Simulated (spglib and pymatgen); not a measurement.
**NdSiPt: one structure**

```
NdSiPt
1.0
   -2.10600     2.10600     7.21617
    2.10600    -2.10600     7.21617
    2.10600     2.10600    -7.21617
Nd Si Pt
2 2 2
Direct
  0.24893   0.74893   0.50000
  0.49893   0.49893   0.00000
  0.66848   0.16848   0.50000
  0.91848   0.91848   0.00000
  0.83659   0.33659   0.50000
  0.08659   0.08659   0.00000
```

Q: Compute the reciprocal basis b1, b2, b3 (a_i·b_j = 2π δ_ij).

A: rows in 1/Å:
```
0.0000  1.4917  0.4354
1.4917  0.0000  0.4354
1.4917  1.4917  0.0000
```

Zone volume 1.938 Å⁻³.

Q: How many irreducible k-points remain of a Γ-centred 16×16×16 mesh, with time reversal?

A: 349 of 4096.

Structure: Materials Project mp-1077762, relaxed with DFT. Worked out with spglib and pymatgen to 0.01 Å.
